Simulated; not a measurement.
# Se on Cu(110): change of the work function, part 4 of 4

How does Se on the hollow site change the work function of Cu(110) as the layer fills?

Plane-wave DFT, PBE, built-in PAW.

So far, work function, upper face (eV): step 2 (the clean slab) 4.43; step 3 (37 atoms, coverage 0.111 ML, cell 3x3) 4.61; step 4 (17 atoms, coverage 0.25 ML, cell 2x2) 4.82; step 5 (18 atoms, coverage 0.5 ML, cell 2x2) 4.93.

**6. The covered slab, k-mesh 12×12×1, coverage 1 ML**

System of this step: Se/Cu(110). The cell holds 5 atoms: 4 Cu and 1 Se. Its edges and angles: a = 3.610 Å, b = 2.553 Å, c = 23.155 Å, α = 90.0°, β = 90.0°, γ = 90.0°. Vacuum lies along c.

Another coverage, to see how the dipoles act on each other as their distance changes.

input.yaml

```yaml
crystal:
  lattice:
    - [3.61, 0.0, 0.0]
    - [0.0, 2.5526554801, 0.0]
    - [0.0, 0.0, 23.1552253019]
  atoms:
    - { symbol: Cu, position: [0.5, 0.5, 0.3886811673] }
    - { symbol: Cu, position: [0.0, 0.0, 0.4438016736] }
    - { symbol: Cu, position: [0.5, 0.5, 0.5022061105] }
    - { symbol: Cu, position: [0.0, 0.0, 0.5525768219] }
    - { symbol: Se, position: [0.5, 0.5, 0.6113188327] }
kpoints:
  mp_grid: { grid: [12, 12, 1] }
hamiltonian:
  xc: pbe
scf:
  occupations: { method: fermi_dirac, width: 0.1 }
  convergence: { dr2_threshold: 1.0e-08 }
efield:
  axis: 3
  dipole_correction: true
  ramp_position: 0.97
  ramp_width: 0.06
relax:
  f_tol: 0.02
  max_steps: 60
  constraints: [{ sites: [0, 1] }]
output:
  write_potential: true
  write_density: true
  volumetric_format: npy
```

The run is started by

```
$ dft run input.yaml --threads 4 --pin off --max-ram 16384MiB --backend cpu --events-out ev --progress --plain --runs-dir out
```

Numbers of over 12 decimals in the logs are rounded to 6 here.

The program printed:

```text
[...]
Crystal: 5 atoms, lattice volume = 213.377 Å³
Basis set: ecut = 420 eV, 4189 PW (Γ), exchange–correlation on 50×36×320 points (8 copies of the dense FFT grid, shifted against one another)
Bands: 56, of which v1, the nominal top of the filled ones, is band 46 counted from 1 (45 counted from 0)
Symmetry: 4 space group operations
[...]
--- Relaxed structure (5 steps of the walk, 5 accepted, 0 SCFs on fresh bases) ---
  F+E_penalty+E_count = -31968.63399449 eV   max|allowed force component| = 3.069e-3 eV/Å
  atoms:
    - { symbol: Cu, position: [0.5, 0.5, 0.3886811673] }
    - { symbol: Cu, position: [0.0, 0.0, 0.443802] }
    - { symbol: Cu, position: [0.5, 0.5, 0.498766] }
    - { symbol: Cu, position: [0.0, 0.0, 0.556131] }
    - { symbol: Se, position: [0.5, 0.5, 0.618908] }
[key lines of the parts left out:]
SCF converged after 9 iterations
Free energy (F): -31968.633994 eV
Fermi energy:    1.769975 eV
Dipole field:    D = -0.010261 V/Å  (p = -0.012100 e·Å, saw-weighted, corrected)
Work function:   Φ+ = 4.6140 eV   Φ− = 4.3764 eV
```

Elapsed: 3.6 min, on 4 threads of AMD EPYC 7571, shared host; peak memory 0.88 GiB.

Relaxation path:

```csv
step,energy less that of the first step (eV),largest force component (eV/Å)
1,0.0000,0.8208
2,-0.0477,0.5589
3,-0.0777,0.3142
4,-0.0872,0.0418
5,-0.0878,0.0031
```

The run keeps the 4 symmetry operations that it works with, so distortions that break them were not tested.

The atoms that moved most (Å):

| atom | dx | dy | dz | length |
| --- | --- | --- | --- | --- |
| Se5 | 0.000 | 0.000 | 0.176 | 0.176 |
| Cu4 | 0.000 | 0.000 | 0.082 | 0.082 |
| Cu3 | 0.000 | 0.000 | -0.080 | 0.080 |

The relaxed structure:

```
Cu Se
1.0
     3.61000    0.00000    0.00000
     0.00000    2.55266    0.00000
     0.00000    0.00000   23.15523
Cu Se
4 1
Direct
  0.50000 0.50000 0.38868
  0.00000 0.00000 0.44380
  0.50000 0.50000 0.49877
  0.00000 0.00000 0.55613
  0.50000 0.50000 0.61891
```

Running mean over 1.276 Å of the planar mean; the ramp of the sawtooth is left out. The electron's electrostatic potential energy less the Fermi level by z:

z (Å), electron's electrostatic potential energy less the Fermi level (eV) and a bar from the least value:
```
      3.5       4.38 #############################
      4.0       4.38 #############################
      4.5       4.38 #############################
      5.0       4.37 #############################
      5.5       4.37 #############################
      6.0       4.36 #############################
      6.5       4.31 #############################
      7.0       4.14 #############################
      7.5       3.53 ############################
      8.0       0.97 ######################
      8.5      -3.80 ###########
      9.0      -7.48 ###
      9.5      -8.48 #
     10.0      -8.70 
     10.5      -8.80 
     11.0      -8.82 
     11.5      -8.70 
     12.0      -8.48 #
     12.5      -8.62 
     13.0      -8.77 
     13.5      -7.64 ###
     14.0      -6.15 ######
     14.5      -4.84 #########
     15.0      -1.75 ################
     15.5       1.78 ########################
     16.0       3.93 ############################
     16.5       4.46 ##############################
     17.0       4.58 ##############################
     17.5       4.61 ##############################
     18.0       4.61 ##############################
     18.5       4.61 ##############################
     19.0       4.61 ##############################
     19.5       4.61 ##############################
     20.0       4.61 ##############################
```

The relaxation took 5 steps and lowered the energy by 0.088 eV; the largest force on the free atoms ends at 0.0031 eV/Å.

The covered face has 4.61 eV, +0.18 eV against the clean one; the bare back face has moved by -0.05 eV, a measure of how thin the slab is.

**7. Work function against coverage**

This step: plane-wave DFT, PBE, built-in PAW; work function against coverage.

The runs are now put side by side.

This step gave:

```yaml
work_function_of_the_clean_face: 4.434 eV
largest_change_of_the_work_function: 0.4957 eV
```

Table of work function of the covered face by coverage:

| coverage (adsorbates/nm²) | work function of the covered face (eV) |
| --- | --- |
| 0.00 | 4.43 |
| 1.21 | 4.61 |
| 2.71 | 4.82 |
| 5.43 | 4.93 |
| 10.85 | 4.61 |

The dipole per adsorbate comes from the change of the cell's dipole. Coverage, by row:

```csv
coverage (1/nm²),coverage (ML),work function (eV),change (eV),"dipole per adsorbate, positive end outwards (debye)",mean height of the added atoms over the highest substrate atom (Å)
1.206,0.1111,4.611,0.1774,-0.406,1.282
2.713,0.25,4.816,0.3825,-0.363,1.251
5.426,0.5,4.93,0.4957,-0.272,1.148
10.85,1,4.614,0.18,-0.056,1.454
```

**8. Outcome**

* work function of the clean face: 4.43 eV
* work function at 0.11 ML: 4.61 eV
* work function at 0.25 ML: 4.82 eV
* work function at 0.5 ML: 4.93 eV
* work function at 1 ML: 4.61 eV
* dipole per adsorbate at 0.11 ML, positive end outwards: -0.41 D

**Reading.** Se raises the work function of Cu(110) at the lowest coverage, by 0.18 eV: the adsorbate layer has its negative end outwards. The dipole per adsorbate falls from 0.41 to 0.06 D as the layer fills. Neighbouring dipoles depolarise each other, and heights and bonding change with coverage too. At the highest coverage the adsorbates are pressed to about 2.6 Å, closer than unbonded atoms of this kind usually come, so a real layer may not reach it. The slab has 4 layers, at the tabulated experimental lattice constant, one starting site was run, and quantum-size effects of a slab this thin can reach one or two tenths of an eV.

[Logs are printed without paths, hosts, clocks, repeated set-up lines and the standing remarks that a program may print on its own settings, such as how far it seeks lower states.]

[Hosts, paths, dates, database ids (printed as entryN), source tags and the programs' standing remarks are cut or masked in the printed files.]

[Maps of the electrostatic potential energy from the program leave out the sawtooth potential of an applied field or a dipole correction, so their vacuum need not be flat; planar profiles and work functions include it.]
